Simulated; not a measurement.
A self-consistent single point of a sheet of Sn (2 atoms in the cell) with the unnamed code.

Method of the run: PBEsol, default PAW files made with PBE (plane waves; the unnamed code).

The change in words: vacuum of 10 angstrom (first run: 14 Å). Reference geometry:
```xyz
2
Lattice="4.5724 0.0000 0.0000 -2.2862 3.9598 0.0000 0.0000 0.0000 14.0000" Properties=species:S:1:pos:R:3 pbc="T T T"
Sn     0.0549    -0.1037     7.0072
Sn     2.2313     1.4236     6.9928
```

Reference input (self-consistent single point, DFT, PBEsol, plane waves, default PAW files made with PBE): basis.ecutwfc = 420 eV; kpoints.mp_grid.grid = 11 11 1; hamiltonian.xc = pbesol; hamiltonian.pseudopotentials = {kind: paw} (the program's default PAW files); scf.occupations.method = cold; scf.occupations.width = 0.1 eV. This run's input differs from it in these lines:

Input for the unnamed code:
```diff
@@ -5,6 +5,6 @@
     - [-2.286181, 3.959781, 0.000000]
-    - [0.000000, 0.000000, 14.000000]
+    - [0.000000, 0.000000, 10.014476]
   atoms:
-    - { symbol: Sn, position: [-0.001091, -0.026192, 0.500517] }
-    - { symbol: Sn, position: [0.667758, 0.359525, 0.499483] }
+    - { symbol: Sn, position: [0.998909, 0.973808, 0.500723] }
+    - { symbol: Sn, position: [0.667758, 0.359525, 0.499277] }
 basis:
```

Output, abridged:

```
SCF iter   1: F=—  HF=-11897.731360 eV  |F-HF|=—  |Δ(HF+E_count)|=         —  Δρ=1.92e-3  dr2=9.02e-3  ethr=1.77e-3  ⟨swp⟩=7.8  Hψ=6374  notcnv=0
all-band conjugate gradients solve this SCF's bands
preconditioner: auto → Resta (q_TF=auto, 1.998 Å⁻¹)
SCF iter   2: F=—  HF=-11897.732738 eV  |F-HF|=—  |Δ(HF+E_count)|=   1.38e-3  S|Δr|=    0.00e0  Δρ=6.85e-4  dr2=1.61e-3  ethr=3.22e-5  ⟨swp⟩=2.0  Hψ=2623  notcnv=0
SCF iter   3: F=—  HF=-11897.735010 eV  |F-HF|=—  |Δ(HF+E_count)|=   2.27e-3  S|Δr|=    0.00e0  Δρ=1.94e-4  dr2=1.94e-4  ethr=5.75e-6  ⟨swp⟩=2.0  Hψ=1499  notcnv=0
SCF iter   4: F=—  HF=-11897.735533 eV  |F-HF|=—  |Δ(HF+E_count)|=   5.23e-4  S|Δr|=    0.00e0  Δρ=5.81e-5  dr2=1.36e-5  ethr=6.93e-7  ⟨swp⟩=3.0  Hψ=2144  notcnv=0
SCF iter   5: F=—  HF=-11897.735594 eV  |F-HF|=—  |Δ(HF+E_count)|=   6.11e-5  S|Δr|=    0.00e0  Δρ=1.92e-5  dr2=9.98e-7  ethr=4.85e-8  ⟨swp⟩=2.0  Hψ=2121  notcnv=0
SCF iter   6: F=-11897.735607 eV  HF=-11897.735607 eV  |F-HF|=3.86e-7  |Δ(HF+E_count)|=   1.24e-5  S|Δr|=    0.00e0  Δρ=3.20e-6  dr2=3.18e-8  ethr=3.57e-10  ⟨swp⟩=7.7  Hψ=6322  notcnv=0
SCF 1 converged in 6 iterations: F = -11897.735607 eV  dr2 = 3.18e-8
Stability not checked (fill_not_monotonic)
Free energy (F): -11897.735607 eV
Internal energy: -11897.735189 eV  (E = F + TS)
E sigma→0 (E₀):  -11897.735468 eV
Entropy (-TS):   -0.000418 eV (-0.209 meV/atom)
Fermi energy:    0.167396 eV
--- Forces (eV/Å), atoms counted from 1 ---
  atom   1  Sn    -0.83332594     3.21188974     0.04237940
  atom   2  Sn     0.83332594    -3.21188974    -0.04237940
--- Stress (GPa, compression-positive) ---
        0.142807       1.166802      -0.010670
        1.166802       5.991093       0.041101
       -0.010670       0.041101       0.027568
  P = ⅓ Tr σ = 2.0538 GPa (20.538 kbar)
  The stress holds the Pulay correction. Without it, at fixed plane waves, as pw.x and ABINIT print it: P = 2.0408 GPa
```

The run converged in 6 iterations. Against the reference run the free energy goes up by 1.1 meV/atom and the largest force stays at 3.319 eV/Å.

The starting cell was generated: these elements placed on a structure prototype, without a prior relaxation; it need not be a known phase or ordering of this composition. Its atoms were displaced at random. Forces in this geometry exceed 1 eV/Å.
